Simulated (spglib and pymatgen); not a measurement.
```cif
data_Al64Hf24Os28
_chemical_formula_sum 'Hf24 Al64 Os28'
_space_group_name_H-M_alt 'Fm-3m'
_space_group_IT_number 225
_space_group_name_Hall '-F 4 2 3'
_cell_length_a 12.31381
_cell_length_b 12.31381
_cell_length_c 12.31381
_cell_angle_alpha 90.000
_cell_angle_beta 90.000
_cell_angle_gamma 90.000
loop_
_atom_site_label
_atom_site_type_symbol
_atom_site_symmetry_multiplicity
_atom_site_Wyckoff_symbol
_atom_site_fract_x
_atom_site_fract_y
_atom_site_fract_z
_atom_site_occupancy
Hf1 Hf 24 e 0.00000 0.00000 0.20522 1
Al1 Al 32 f 0.16337 0.16337 0.16337 1
Al2 Al 32 f 0.38024 0.38024 0.38024 1
Os1 Os 4 b 0.50000 0.50000 0.50000 1
Os2 Os 24 d 0.00000 0.25000 0.25000 1
```

Task: Decompose the zone-centre vibrations into irreducible representations and say which are IR or Raman active.

Result: Point group m-3m, 29 atoms in the primitive cell, 87 modes. Γ = 3A1g + 3Eg + 3T1g + 5T2g + 3A2u + 3Eu + 10T1u + 5T2u. Acoustic: T1u. IR active: 9T1u. Raman active: 3A1g + 3Eg + 5T2g. Silent: 3T1g + 3A2u + 3Eu + 5T2u. (Labels as in phonopy's character tables, standard setting.)

The structure is the DFT-relaxed one (GGA, GGA+U or r2SCAN) of Materials Project entry mp-973769. (spglib and pymatgen; tolerance 0.01 Å.)
